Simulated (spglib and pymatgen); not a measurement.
# TaHg$_{3}$F$_{6}$ in P-31m

```cif
data_F6Hg3Ta
_chemical_formula_sum 'Ta1 Hg3 F6'
_space_group_name_H-M_alt 'P-31m'
_space_group_IT_number 162
_space_group_name_Hall '-P 3 2'
_cell_length_a 5.13064
_cell_length_b 5.13064
_cell_length_c 7.49495
_cell_angle_alpha 90.000
_cell_angle_beta 90.000
_cell_angle_gamma 120.000
loop_
_atom_site_label
_atom_site_type_symbol
_atom_site_symmetry_multiplicity
_atom_site_Wyckoff_symbol
_atom_site_fract_x
_atom_site_fract_y
_atom_site_fract_z
_atom_site_occupancy
Ta1 Ta 1 b 0.00000 0.00000 0.50000 1
Hg1 Hg 2 c 0.33333 0.66667 0.00000 1
Hg2 Hg 1 a 0.00000 0.00000 0.00000 1
F1 F 6 k 0.30078 0.30078 0.34833 1
```

Question: Do the factor-group analysis of the Γ-point phonons.

Answer: Point group -3m, 10 atoms in the primitive cell, 30 modes. Γ = 2A1g + 2A2g + 4Eg + A1u + 5A2u + 6Eu. Acoustic: A2u + Eu. IR active: 4A2u + 5Eu. Raman active: 2A1g + 4Eg. Silent: 2A2g + A1u. (Labels as in phonopy's character tables, standard setting.)

The structure is the DFT-relaxed one (GGA, GGA+U or r2SCAN) of Materials Project entry mp-1207124. (spglib and pymatgen; tolerance 0.01 Å.)
